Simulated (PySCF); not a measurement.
Zr(OH)3(NH2) (H5NO3Zr), SMILES [OH][Zr]([OH])([OH])[NH2], multiplicity 1.

Geometry optimised at B3LYP-D3(BJ)/def2-SVP. The spin state was assumed, not searched. The structure was generated by enumeration; whether it is a known compound was not checked. The def2 effective core potentials stand for the cores of Zr; spin–orbit coupling is left out. One conformer was computed; it need not be the lowest.

Computed with PBE/def2-TZVP run with PySCF.

The molecule is in vacuum.

The total energy is -330.56389 hartree, the point group is Cs and the highest occupied level is -5.49 eV. The lowest empty level is -0.68 eV, the orbital gap is 4.81 eV and the dipole moment is 0.44 D. The quadrupole, principal values (traceless, Buckingham form, about the centre of nuclear charge) is -4.99, 2.22, 2.78 D·Å, the mean static polarisability is 61.9 bohr³ (9.17 Å³) and the polarisability, principal values is 60.4, 60.7, 64.5 bohr³.
